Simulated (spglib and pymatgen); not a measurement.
# Sc₂SiB₂Ir₅: a form to analyse

```cif
data_B4Ir10Sc4Si2
_chemical_formula_sum 'Sc4 Si2 B4 Ir10'
_space_group_name_H-M_alt 'P4/mbm'
_space_group_IT_number 127
_space_group_name_Hall '-P 4 2ab'
_cell_length_a 9.24688
_cell_length_b 9.24688
_cell_length_c 3.13393
_cell_angle_alpha 90.000
_cell_angle_beta 90.000
_cell_angle_gamma 90.000
loop_
_atom_site_label
_atom_site_type_symbol
_atom_site_symmetry_multiplicity
_atom_site_Wyckoff_symbol
_atom_site_fract_x
_atom_site_fract_y
_atom_site_fract_z
_atom_site_occupancy
Sc1 Sc 4 g 0.32464 0.17536 0.00000 1
Si1 Si 2 a 0.00000 0.00000 0.00000 1
B1 B 4 g 0.12351 0.37649 0.00000 1
Ir1 Ir 2 c 0.00000 0.50000 0.50000 1
Ir2 Ir 8 j 0.07015 0.21228 0.50000 1
```

Question: List the strongest reflections for Cu Kα radiation (λ = 1.54184 Å).

Answer: Simulated powder pattern, Cu Kα, λ = 1.54184 Å (kinematic, ideal powder, no thermal factors, no anomalous dispersion; the 30 strongest lines at most, above 1 %, up to 2θ = 90°):

```csv
2θ (°),I/Imax (%),hkl
21.49,30,(210)
27.28,11,(220)
28.48,100,(001)
30.57,50,(310)
34.99,48,(320)
35.96,46,(211)
38.96,14,(400)
39.85,22,(221)
40.21,80,(410)
41.43,16,(330)
42.27,93,(311)
43.78,37,(420)
45.71,58,(321)
48.96,17,(401)
50.01,48,(411)
51.04,8.0,(331)
53.06,28,(421)
58.94,24,(002)
63.64,12,(620)
64.53,7.1,(540)
67.86,12,(312)
68.01,14,(630)
70.42,14,(322)
71.16,21,(621)
72.00,18,(541)
72.25,26,(710)+(550)
73.76,27,(412)
75.32,20,(631)
76.24,15,(422)
79.40,42,(711)+(551)
```

Structure: Materials Project mp-22014, relaxed with DFT. By spglib and pymatgen, symprec 0.01 Å.
